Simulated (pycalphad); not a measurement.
## Effect of Zn content in Mg-Zn

All values are pycalphad results on the COST 507 light-alloy database (1999) (1 atm), not direct measurements. These are 1990s assessments: newer ones move some temperatures and phases. Amounts are mole fractions of atoms.

**Question.** One of these alloys has its liquidus at 618 K, its solidus at 614 K, and holds MGZN 0.55, hcp 0.45 at 575 K. Which?
(A) Mg-7.36Zn (at.%)
(B) Mg-22.08Zn (at.%)
(C) Mg-3.68Zn (at.%)
(D) Mg-29.44Zn (at.%)
(E) Mg-1.84Zn (at.%)

**Answer.** D, Mg-29.44Zn (at.%). The others: Mg-1.84Zn (at.%), liquidus 909, solidus 743; Mg-3.68Zn (at.%), liquidus 894, solidus 614; Mg-7.36Zn (at.%), liquidus 862, solidus 614; Mg-22.08Zn (at.%), liquidus 710, solidus 614

Database names, with the compositions (at.%) that they take in these runs: MGZN: Zn 52 Mg 48.
